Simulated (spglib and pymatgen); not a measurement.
Space group Cmcm (No. 63); a = 7.634 Å, b = 4.653 Å, c = 4.488 Å, α = 90.00°, β = 90.00°, γ = 90.00°

```json
[
 {"atom": "Ga", "site": "8g", "symmetry": "..m", "x": "0.1624", "y": "0.1721", "z": "0.2500"}
]
```

In the conventional cell, repeated periodically, the Ga atom at (0.1624, 0.1721, 0.2500) of the first cell is removed; no atom relaxes.

Problem. What space group results, and how do the sites split?

Solution. Monoclinic, point group m (order 2, from 8), Pearson symbol mP7. Sites in one of the equivalent settings:

Space group Pm (No. 6); a = 4.6533 Å, b = 4.4882 Å, c = 7.6339 Å, α = 90.00°, β = 90.00°, γ = 90.00°

```
atom  site  symmetry       x       y       z
----  ----  --------  ------  ------  ------
Ga      1a         m  0.3279  0.0000  0.3376
Ga      1b         m  0.6721  0.5000  0.6624
Ga      1b         m  0.6721  0.5000  0.3376
Ga      1a         m  0.3279  0.0000  0.6624
Ga      1b         m  0.1721  0.5000  0.1624
Ga      1b         m  0.1721  0.5000  0.8376
Ga      1a         m  0.8279  0.0000  0.1624
```

Structure: Materials Project mp-1067880, relaxed with DFT. Analysis: spglib and pymatgen, 0.01 Å.
